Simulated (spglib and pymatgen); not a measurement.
Total pair distribution g(r) of the ideal crystal, all pairs weighted alike, broadened by a Gaussian of σ = 0.08 Å:

```
r (Å) | g(r)
      1.7 |  0.00
      1.8 | # 0.09
      1.9 | ######## 0.82
      2.0 | ################ 1.62
      2.1 | ######## 0.87
      2.2 | ####### 0.69
      2.3 | #### 0.41
      2.4 | ## 0.16
      2.5 | ######## 0.83
      2.6 | ############## 1.43
      2.7 | ####### 0.76
      2.8 | ######### 0.90
      2.9 | ############ 1.28
      3.0 | ############### 1.51
      3.1 | ######## 0.80
      3.2 | ################ 1.62
      3.3 | ############################## 3.11
      3.4 | ################## 1.87
      3.5 | ##### 0.49
      3.6 | ########### 1.11
      3.7 | ############ 1.26
      3.8 | ### 0.33
      3.9 | ##### 0.47
      4.0 | ################ 1.61
      4.1 | ############ 1.26
      4.2 | ## 0.21
      4.3 |  0.02
      4.4 | # 0.12
      4.5 | ###### 0.60
      4.6 | ############ 1.22
      4.7 | ####### 0.77
      4.8 | ###### 0.60
      4.9 | ###### 0.58
      5.0 | ######## 0.82
      5.1 | ########### 1.17
      5.2 | ############### 1.56
      5.3 | ############## 1.47
      5.4 | ############## 1.42
      5.5 | ############ 1.28
      5.6 | ############### 1.51
      5.7 | ################### 1.97
      5.8 | ################# 1.77
      5.9 | ############### 1.55
      6.0 | ####### 0.75
```

Task: Which structure gives this pair distribution?
(A) K2NaPdF6, I4/mmm (No. 139), a = b = 5.9917 Å, c = 8.9152 Å, α = β = γ = 90.00°
(B) Cs2KPdF6, I4/mmm (No. 139), a = b = 6.4964 Å, c = 9.6171 Å, α = β = γ = 90.00°
(C) Cs2RbPdF6, Fm-3m (No. 225), a = b = c = 9.4887 Å, α = β = γ = 90.00°
(D) KRb2PdF6, Fm-3m (No. 225), a = b = c = 9.1624 Å, α = β = γ = 90.00°

Result: B, Cs2KPdF6, I4/mmm (No. 139), a = b = 6.4964 Å, c = 9.6171 Å, α = β = γ = 90.00°

Other candidates: Cs2RbPdF6, DFT-relaxed, Materials Project mp-1205550; K2NaPdF6, DFT-relaxed, Materials Project mp-1205681; KRb2PdF6, DFT-relaxed, Materials Project mp-1113755.

Structure: Materials Project mp-1205635, relaxed with DFT. Analysis: spglib and pymatgen, 0.01 Å.
